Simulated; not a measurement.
Checking a run of the unnamed code on AlN (P6_3mc, 4 atoms in the cell). The aim is a self-consistent single point with DFT, LDA (PW92), plane waves, PAW files made with PBE.

Cell that was meant: a = 3.0770 Å, b = 3.0770 Å, c = 4.9342 Å, α = 90.00°, β = 90.00°, γ = 120.00°.

Part of the input:

Input for the unnamed code:
```yaml
    - { symbol: N, position: [0.666667, 0.333333, 0.880710] }
    - { symbol: N, position: [0.333333, 0.666667, 0.380710] }
basis:
  ecutwfc: 170.0
kpoints:
  mp_grid: { grid: [12, 12, 7] }
hamiltonian:
```

The program printed (abridged):

```
   [... lines left out ...]
PAW frozen core: N, regenerated for the run's functional, and the local potential with it
Initial density: superposition of atomic densities (chi_scale 0.1, normalization cell, long waves kept (reshape's long-wave potential 0.00 eV rms))
Initial wavefunctions: pseudopotential atomic-orbital guess
Eigensolver: davidson
Functional: x = slater, c = lda
SCF iter   1: F=—  HF=-1768.201584 eV  |F-HF|=—  |Δ(HF+E_count)|=         —  Δρ=1.16e-1  dr2=3.63e0  ethr=3.10e-3  ⟨swp⟩=4.4  Hψ=4540  notcnv=0  defer=37
all-band conjugate gradients solve this SCF's bands
preconditioner: auto → none
SCF iter   2: F=—  HF=-1766.932552 eV  |F-HF|=—  |Δ(HF+E_count)|=    1.27e0  Δρ=5.81e-2  dr2=4.73e-1  ethr=3.10e-3  ⟨swp⟩=2.2  Hψ=2159  notcnv=0  defer=141
   [... lines left out ...]
SCF iter   5: F=—  HF=-1766.665336 eV  |F-HF|=—  |Δ(HF+E_count)|=   4.46e-5  Δρ=1.05e-4  dr2=4.09e-6  ethr=7.12e-7  ⟨swp⟩=2.9  Hψ=1564  notcnv=0  defer=151
SCF iter   6: F=—  HF=-1766.665334 eV  |F-HF|=—  |Δ(HF+E_count)|=   1.14e-6  Δρ=4.35e-6  dr2=3.13e-9  ethr=6.25e-10  ⟨swp⟩=4.8  Hψ=5092  notcnv=0
SCF iter   7: F=-1766.665334 eV  HF=-1766.665334 eV  |F-HF|=5.00e-12  |Δ(HF+E_count)|=  9.03e-10  Δρ=2.19e-7  dr2=1.05e-11  ethr=1.96e-11  ⟨swp⟩=1.0  Hψ=2128  notcnv=0
SCF 1 converged in 7 iterations: F = -1766.665334 eV  dr2 = 1.05e-11
Free energy (F): -1766.665334 eV
Internal energy: -1766.665334 eV  (E = F + TS)
E sigma→0 (E₀):  -1766.665334 eV
Fermi energy:    7.945867 eV
--- Forces (eV/Å), atoms counted from 1 ---
  atom   1  Al     0.00000000    -0.00000000    -0.07697195
  atom   2  Al     0.00000000     0.00000000    -0.07697195
  atom   3  N     -0.00000000     0.00000000     0.07644064
  atom   4  N      0.00000000     0.00000000     0.07644064
--- Stress (GPa, compression-positive) ---
       21.893109      -0.000000      -0.000000
       -0.000000      21.893109       0.000000
       -0.000000       0.000000      24.334919
  P = ⅓ Tr σ = 22.7070 GPa (227.070 kbar)
  The stress holds the Pulay correction. Without it, at fixed plane waves, as pw.x and ABINIT print it: P = -105.2872 GPa
```

Q: Is this run sound? If not, what is wrong?

A: The run is not sound. The fault is a basis or grid far too coarse for these potentials. The error of an incomplete plane-wave basis or grid does not cancel at such settings. To fix it, restore the cutoff that the potentials need and check convergence. The run converged in 7 iterations without an error; against the sound input the free energy rises by 3.26 eV/atom, the pressure goes from 2.04 to 22.71 GPa, the largest force goes from 0.016 to 0.077 eV/Å and the gap on the mesh goes from 4.513 to 3.113 eV. At a fixed set of plane waves, without the program's Pulay estimate, the pressure is -105.29 GPa against 1.67 GPa.

An input that runs soundly differs in these lines (not the only fix; some lines may just follow from the change or write a value another way):
```diff
-  ecutwfc: 170.0
+  ecutwfc: 420.0
```

With that input, the run converged in 6 iterations: free energy E − TS (on the zero of these files) -1779.7102 eV; top of the valence band (on the code's own zero) 7.18 eV; gap on the k-point mesh 4.51 eV; pressure 2.04 GPa; largest force (vector length) 0.016 eV/Å (DFT, LDA (PW92), plane waves, PAW files made with PBE).

On the sound input: the starting cell comes from a database of computed structures (which also holds hypothetical and non-ambient phases and stackings), without a prior relaxation at this level. Its lattice was rescaled by a random factor within 2.5 % of one. The unnamed code's pressure includes its estimate of the finite-basis (Pulay) stress.
